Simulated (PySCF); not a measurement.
Metal–ligand bonds in Ti(OCH3)3–Y. Isolated molecules, 0 K electronic values unless said otherwise. One relaxed conformer stands for each flexible species; it need not be the lowest. Multiplicities are imposed; where one is given, others were not computed. Strings in code marks are SMILES.

A: free radical NH2 (`[NH2]`)
B: free radical OH (`[OH]`)
C: free radical CH3 (`[CH3]`)
D: free radical N(CH3)2 (`[N](C)C`)
E: free radical SH (`[SH]`)

Put the candidates in order of highest occupied spin orbital, lowest first, for TPSSh-D3(BJ)/def2-TZVP // TPSS-D3(BJ)/def2-SVP run with PySCF 2.14.0.

B (-8.07 eV), A (-7.95 eV), E (-6.75 eV), D (-6.41 eV), C (-6.06 eV)
